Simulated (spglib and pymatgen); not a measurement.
Simulated powder pattern, Fe Kα, λ = 1.93735 Å (kinematic, ideal powder, no thermal factors, no anomalous dispersion; the 14 strongest lines at most, above 1 %, up to 2θ = 90°):

```json
[
 {"2θ (°)": "34.21", "I/Imax (%)": "25"},
 {"2θ (°)": "42.48", "I/Imax (%)": "56"},
 {"2θ (°)": "42.64", "I/Imax (%)": "70"},
 {"2θ (°)": "43.24", "I/Imax (%)": "25"},
 {"2θ (°)": "43.47", "I/Imax (%)": "100"},
 {"2θ (°)": "43.50", "I/Imax (%)": "46"},
 {"2θ (°)": "47.50", "I/Imax (%)": "43"},
 {"2θ (°)": "50.75", "I/Imax (%)": "32"},
 {"2θ (°)": "52.06", "I/Imax (%)": "21"},
 {"2θ (°)": "52.27", "I/Imax (%)": "61"},
 {"2θ (°)": "55.32", "I/Imax (%)": "57"},
 {"2θ (°)": "72.88", "I/Imax (%)": "22"},
 {"2θ (°)": "78.36", "I/Imax (%)": "19"},
 {"2θ (°)": "86.91", "I/Imax (%)": "32"}
]
```

Problem. Which structure gives this pattern?
(A) Tb3Co2Ge3, Cmcm (No. 63), a = 4.1591 Å, b = 10.5624 Å, c = 14.0325 Å, α = β = γ = 90.00°
(B) Tb(GeRu)2, I4/mmm (No. 139), a = b = 4.2380 Å, c = 9.8372 Å, α = β = γ = 90.00°
(C) Tb(NiGe)2, I4/mmm (No. 139), a = b = 4.0463 Å, c = 9.7019 Å, α = β = γ = 90.00°
(D) Tb2CoGe2, C2/m (No. 12), a = 10.4759 Å, b = 4.1734 Å, c = 10.1906 Å, α = γ = 90.00°, β = 117.47°

Solution. D, Tb2CoGe2, C2/m (No. 12), a = 10.4759 Å, b = 4.1734 Å, c = 10.1906 Å, α = γ = 90.00°, β = 117.47°

Other candidates: Tb3Co2Ge3, DFT-relaxed, Materials Project mp-1188989; Tb(NiGe)2, DFT-relaxed, Materials Project mp-3329; Tb(GeRu)2, DFT-relaxed, Materials Project mp-21079.

Structure: Materials Project mp-1205305, relaxed with DFT. Analysis: spglib and pymatgen, 0.01 Å.
